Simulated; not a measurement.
A self-consistent single point of MoSi2 (I4mm, 3 atoms in the cell) with the unnamed code.

Method: PBE (plane waves, PAW; the unnamed code).

The change in words: lattice scaled by 0.98; basis.ecutwfc: 420 eV → 840 eV. Reference geometry:
```
CELL_PARAMETERS angstrom
     -1.59698     1.59698     3.90537
      1.59698    -1.59698     3.90537
      1.59698     1.59698    -3.90537
ATOMIC_POSITIONS crystal
  Si 0.67140 0.67140 0.00000
  Si 0.33500 0.33500 0.00000
  Mo 0.00000 0.00000 0.00000
```

Reference input (self-consistent single point, DFT, PBE, plane waves, default PAW files): basis.ecutwfc = 420 eV; kpoints.mp_grid.grid = 12 12 12; hamiltonian.xc = pbe; hamiltonian.pseudopotentials = {kind: paw} (the program's default PAW files); scf.occupations.method = gaussian; scf.occupations.width = 0.1 eV. This run's input differs from it in these lines:

Input for the unnamed code:
```diff
@@ -3,5 +3,5 @@
   lattice:
-    - [-1.596975, 1.596975, 3.905375]
-    - [1.596975, -1.596975, 3.905375]
-    - [1.596975, 1.596975, -3.905375]
+    - [-1.565036, 1.565036, 3.827267]
+    - [1.565036, -1.565036, 3.827267]
+    - [1.565036, 1.565036, -3.827267]
   atoms:
@@ -11,3 +11,3 @@
 basis:
-  ecutwfc: 420.0
+  ecutwfc: 840.0
 kpoints:
```

The program printed (abridged):

```
SCF iter   1: F=—  HF=-6228.926294 eV  |F-HF|=—  |Δ(HF+E_count)|=         —  Δρ=5.22e-3  dr2=1.02e-2  ethr=1.77e-3  ⟨swp⟩=5.1  Hψ=13984  notcnv=0
all-band conjugate gradients solve this SCF's bands
preconditioner: auto → none
SCF iter   2: F=—  HF=-6228.923467 eV  |F-HF|=—  |Δ(HF+E_count)|=   2.83e-3  Δρ=2.01e-3  dr2=5.17e-4  ethr=4.64e-5  ⟨swp⟩=2.2  Hψ=5252  notcnv=0
SCF iter   3: F=—  HF=-6228.923508 eV  |F-HF|=—  |Δ(HF+E_count)|=   4.19e-5  Δρ=8.08e-4  dr2=6.89e-5  ethr=2.35e-6  ⟨swp⟩=1.5  Hψ=2964  notcnv=0
SCF iter   4: F=—  HF=-6228.923538 eV  |F-HF|=—  |Δ(HF+E_count)|=   2.95e-5  Δρ=1.09e-4  dr2=2.51e-6  ethr=3.13e-7  ⟨swp⟩=2.0  Hψ=3799  notcnv=0
SCF iter   5: F=—  HF=-6228.923538 eV  |F-HF|=—  |Δ(HF+E_count)|=   3.52e-7  Δρ=3.16e-5  dr2=5.59e-7  ethr=1.14e-8  ⟨swp⟩=2.0  Hψ=3872  notcnv=0
SCF iter   6: F=-6228.923538 eV  HF=-6228.923538 eV  |F-HF|=1.51e-9  |Δ(HF+E_count)|=   1.17e-7  Δρ=5.64e-6  dr2=4.25e-9  ethr=4.55e-10  ⟨swp⟩=3.0  Hψ=9726  notcnv=0
SCF 1 converged in 6 iterations: F = -6228.923538 eV  dr2 = 4.25e-9
Free energy (F): -6228.923538 eV
Internal energy: -6228.922346 eV  (E = F + TS)
E sigma→0 (E₀):  -6228.922942 eV
Entropy (-TS):   -0.001192 eV (-0.397 meV/atom)
Fermi energy:    17.354978 eV
--- Forces (eV/Å), atoms counted from 1 ---
  atom   1  Si     0.00000000     0.00000000    -0.60343740
  atom   2  Si    -0.00000000    -0.00000000     0.16364675
  atom   3  Mo    -0.00000000     0.00000000     0.43982045
--- Stress (GPa, compression-positive) ---
       19.128464      -0.000000       0.000000
       -0.000000      19.128464       0.000000
       -0.000000       0.000000      22.665318
  P = ⅓ Tr σ = 20.3074 GPa (203.074 kbar)
  The stress holds the Pulay correction. Without it, at fixed plane waves, as pw.x and ABINIT print it: P = 20.3062 GPa
```

The run converged in 6 iterations. Against the reference run the free energy rises by 58.0 meV/atom, the pressure goes from 4.56 to 20.31 GPa and the largest force goes from 0.624 to 0.603 eV/Å.

The starting cell has typed, rounded lattice constants, without a prior relaxation at this level. Its lattice was rescaled by up to half a per cent. One atom was moved a little off its site on purpose. For this run, on top of that: lattice scaled by 0.98. Spin polarisation is off. The unnamed code's pressure includes its estimate of the finite-basis (Pulay) stress.
